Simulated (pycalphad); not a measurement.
Computed with pycalphad from the COST 507 light-alloy database (1999), at 1 atm. These are 1990s assessments: newer ones move some temperatures and phases. Amounts are mole fractions of atoms.

**Question.** Give the equilibrium state of Cu-1.08Cr (at.%) at 1210 K.

**Answer.** 
```
T = 1210.00 K, P = 101325 Pa, N = 1 mol of atoms
G = -60509 J/mol, H = 25221 J/mol, S = 70.85 J/(mol K)  (SER reference)
chemical potentials (J/mol): Cu -60633, Cr -49148
phase             fraction      x(Cu)      x(Cr)
FCC_A1              0.9922     0.9970     0.0030
BCC_A2              0.0078   1.81e-09     1.0000
```

FCC_A1 is fcc; BCC_A2 is bcc.
